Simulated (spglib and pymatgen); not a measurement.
```cif
data_F3NiTl
_chemical_formula_sum 'Tl1 Ni1 F3'
_space_group_name_H-M_alt 'Pm-3m'
_space_group_IT_number 221
_space_group_name_Hall '-P 4 2 3'
_cell_length_a 4.08736
_cell_length_b 4.08736
_cell_length_c 4.08736
_cell_angle_alpha 90.000
_cell_angle_beta 90.000
_cell_angle_gamma 90.000
loop_
_atom_site_label
_atom_site_type_symbol
_atom_site_symmetry_multiplicity
_atom_site_Wyckoff_symbol
_atom_site_fract_x
_atom_site_fract_y
_atom_site_fract_z
_atom_site_occupancy
Tl1 Tl 1 b 0.50000 0.50000 0.50000 1
Ni1 Ni 1 a 0.00000 0.00000 0.00000 1
F1 F 3 d 0.00000 0.00000 0.50000 1
```

**Question.** With the formal charges Tl +1, Ni +2, F -1, give the electrostatic site potentials and the Ewald energy per formula unit.

**Answer.** Ewald energy -43.61 eV per TlNiF3 (-4207 kJ/mol). Potentials: Tl (1b) -9.49 V, Ni (1a) -21.80 V, F (3d) 11.37 V (zero of potential: the cell average). This is the point-charge term alone, without repulsion, polarisation or covalency.

Coordinates from mp-998761 of the Materials Project (computed, not measured). (spglib and pymatgen; tolerance 0.01 Å.)
